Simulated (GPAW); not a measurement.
Convergence test for Cs₃LiCl₄ (Amm2, 8 atoms in the cell)

```
CELL_PARAMETERS angstrom
     10.34446     0.00000     0.00000
      0.00000     2.22528     6.67320
      0.00000    -2.22528     6.67320
ATOMIC_POSITIONS crystal
  Cs 0.23030 0.32309 0.32309
  Cs 0.76970 0.32309 0.32309
  Cs 0.50000 0.09401 0.09401
  Li 0.00000 0.54314 0.54314
  Cl 0.50000 0.83044 0.83044
  Cl 0.21967 0.60822 0.60822
  Cl 0.78033 0.60822 0.60822
  Cl 0.00000 0.93327 0.93327
```

Computed with PBEsol, GPAW PAW datasets PBEsol (made by gpaw-setup) (plane waves; GPAW).

The starting cell comes from a database of computed structures (which also holds hypothetical and non-ambient phases and stackings), without a prior relaxation at this level. Its lattice was rescaled by a random factor within 2.5 % of one.

Held fixed: mode = pw; ecut = 600 eV; xc = PBEsol; mesh shift (steps) = 0 0 0; occupations.name = fixed-uniform; nbands = -4; convergence.density = 1e-05 e/electron; convergence.bands = -2; symmetry.symmorphic = false; symmetry.tolerance = 0.0005; maxiter = 120.

ΔF is the free energy per atom less that of the last row (2 3 3).

```tsv
kpts	ΔF (meV/atom)	pressure (GPa)	largest force (eV/Å)	gap on the mesh (eV)	k-points	plane waves
1 1 1	368.4	1.63	0.196	–	1	5094
1 2 2	6.7	-1.65	0.019	4.474	3	10266
1 3 3	0.15	-1.71	0.025	4.478	4	10262
2 3 3	0.00	-1.71	0.027	4.480	8	10274
```

Largest force within 0.005 eV/Å of the last row: from kpts = 1 3 3 on; the one before it is off by 0.0078 eV/Å. Only the last setting checks this, so the series should go further.

Energy within 5 meV/atom of the last row: from kpts = 1 3 3 on; the one before it is off by 6.7 meV/atom. Only the last setting checks this, so the series should go further.

The gap is read on the k-point mesh of the run and can differ from the gap over the whole zone at this level.
